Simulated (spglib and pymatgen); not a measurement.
**V3Bi(PbO4)3: one structure**

Space group Cc (No. 9); a = 11.0035 Å, b = 15.5700 Å, c = 9.5027 Å, α = γ = 90.00°, β = 125.30°

| atom | site | symmetry | x | y | z |
|---|---|---|---|---|---|
| V | 4a | 1 | 0.2511 | 0.1265 | 0.7475 |
| V | 4a | 1 | 0.0607 | 0.1886 | 0.1272 |
| V | 4a | 1 | 0.1878 | 0.5626 | 0.3749 |
| Bi | 4a | 1 | 0.1622 | 0.3374 | 0.4984 |
| Pb | 4a | 1 | 0.4186 | 0.0809 | 0.4964 |
| Pb | 4a | 1 | 0.4085 | 0.2513 | 0.1620 |
| Pb | 4a | 1 | 0.0050 | 0.0002 | 0.3435 |
| O | 4a | 1 | 0.0188 | 0.1752 | 0.9213 |
| O | 4a | 1 | 0.3497 | 0.4213 | 0.0764 |
| O | 4a | 1 | 0.0243 | 0.2920 | 0.1685 |
| O | 4a | 1 | 0.1175 | 0.4573 | 0.3526 |
| O | 4a | 1 | 0.2474 | 0.0949 | 0.5707 |
| O | 4a | 1 | 0.1910 | 0.0403 | 0.8072 |
| O | 4a | 1 | 0.4348 | 0.1533 | 0.9274 |
| O | 4a | 1 | 0.1388 | 0.2176 | 0.6883 |
| O | 4a | 1 | 0.2257 | 0.5784 | 0.2191 |
| O | 4a | 1 | 0.4500 | 0.6160 | 0.1487 |
| O | 4a | 1 | 0.0564 | 0.6339 | 0.3474 |
| O | 4a | 1 | 0.2517 | 0.1722 | 0.2724 |

Primitive lattice vectors (Å):
```
 5.5017  -7.7850   0.0000
 5.5017   7.7850   0.0000
-5.4907   0.0000   7.7559
```

Compute the reciprocal basis b1, b2, b3 (a_i·b_j = 2π δ_ij).

rows in 1/Å:
```
 0.5710  -0.4035   0.4042
 0.5710   0.4035   0.4042
 0.0000   0.0000   0.8101
```

Zone volume 0.3734 Å⁻³.

Reduce the Γ-centred 6×6×6 Monkhorst–Pack mesh by symmetry and time reversal: how many points are left?

68 of 216.

Structure: Materials Project mp-1216962, relaxed with DFT. (spglib and pymatgen; tolerance 0.01 Å.)
